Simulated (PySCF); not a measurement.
Metal–ligand bonds in Cd(OCH3)1–Y. Isolated molecules, 0 K electronic values unless said otherwise. One relaxed conformer stands for each flexible species; it need not be the lowest. Multiplicities are imposed; where one is given, others were not computed. Strings in code marks are SMILES.

The HOMO–LUMO gap from two functionals at the same geometries (r2SCAN-D4/def2-SVP), both in PySCF: PBE-D3(BJ)/def2-TZVP and B3LYP-D3(BJ)/def2-TZVP. B3LYP has the VWN-RPA correlation part, as in Gaussian. 

| species | PBE-D3(BJ)/def2-TZVP (eV) | B3LYP-D3(BJ)/def2-TZVP (eV) |
|---|---|---|
| Y = Cl | 3.27 | 5.10 |
| Y = F ([Cd(OCH3)(F)]) | 3.27 | 5.14 |
| Y = Br ([Cd(OCH3)(Br)]) | 3.20 | 5.01 |
| Y = NH2 ([Cd(OCH3)(NH2)]) | 3.51 | 5.28 |
| Y = OCH3 ([Cd(OCH3)2]) | 3.29 | 5.14 |
| Y = N(CH3)2 ([Cd(OCH3)(N(CH3)2)]) | 2.74 | 4.35 |

Over these rows, drawn at random from the members with no instability flagged (it was tested for open shells, ions and some series alone), PBE minus B3LYP-D3(BJ): mean -1.79 eV, from -1.87 eV to -1.62 eV.
